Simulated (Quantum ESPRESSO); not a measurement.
## LaAlO₃ (changed cell): field gradients at the nuclei

```
CELL_PARAMETERS angstrom
      3.76404     0.00000     0.00000
      0.00000     3.76404     0.00000
      0.00000     0.00000     3.82078
ATOMIC_POSITIONS crystal
  La 0.50000 0.50000 0.50000
  Al 0.00000 0.00000 0.00000
  O  0.00000 0.50000 0.00000
  O  0.50000 0.00000 0.00000
  O  0.00000 0.00000 0.50000
```
The cell was made here from a computed Materials Project entry: strained by +1 % along the cube axis and by -0.5 % across it, atoms relaxed (PBE without dispersion, pw.x of a modified build of Quantum ESPRESSO, symmetry kept). The parent is LaAlO3 in Pm-3m. Stability against distortions was not tested. The run has no spin polarisation.

Convention: |Vzz| is the largest principal value, η_Q = (Vxx − Vyy)/Vzz, |C_Q| = |eQVzz/h|. Cores are frozen. Against all-electron runs on small test molecules, this scheme's |Vzz| missed by −7 % on Al, −2 to +6 % on O. Static lattice: thermal averaging is not included.

Quadrupole moments taken as inputs (sizes, barn, from the tables of PySCF and pymatgen): ¹³⁹La 0.2, ²⁷Al 0.1466, ¹⁷O 0.0256.

**Question.** What do the calculations give at each independent site (field gradients by the PAW reconstruction of the field gradient on a scalar-relativistic PBE ground state (Quantum ESPRESSO, JTH datasets), 30 Ha, k-mesh 6×6×6 through Γ)?

**Answer.** 
```tsv
site	site symmetry	Vzz (a.u.)	η_Q	∣C_Q∣ (MHz)
La (atom 1)	4/mmm	under 0.02	–	under 0.94 (¹³⁹La)
Al (atom 2)	4/mmm	0.059	0.00	2.03 (²⁷Al)
O1 (atoms 3, 4)	mmm	0.160	0.36	0.96 (¹⁷O)
O2 (atom 5)	4/mmm	0.164	0.00	0.98 (¹⁷O)
```
